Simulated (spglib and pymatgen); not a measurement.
This cell was written in a non-standard basis with a shifted origin.

```xyz
2
Lattice="-2.7121 -2.0945 3.9973 5.0826 1.2250 0.6228 -3.0396 1.8518 -1.0919" Properties=species:S:1:pos:R:3 pbc="T T T"
Cd    -3.2363    -0.2239     3.2176
Dy    -0.3605    -0.1026     1.7649
```

Q: Determine the space group and list the independent atoms.

A: Cubic, point group m-3m, Pearson symbol cP2, CsCl type structure; the primitive cell holds 2 atoms. Sites, in one of the equivalent choices of origin:

Space group Pm-3m (No. 221); a = 3.723 Å, b = 3.723 Å, c = 3.723 Å, α = 90.00°, β = 90.00°, γ = 90.00°

| atom | site | symmetry | x | y | z |
|---|---|---|---|---|---|
| Dy | 1b | m-3m | 0.5000 | 0.5000 | 0.5000 |
| Cd | 1a | m-3m | 0.0000 | 0.0000 | 0.0000 |

The structure is the DFT-relaxed one (GGA, GGA+U or r2SCAN) of Materials Project entry mp-770. Analysis: spglib and pymatgen, 0.01 Å.
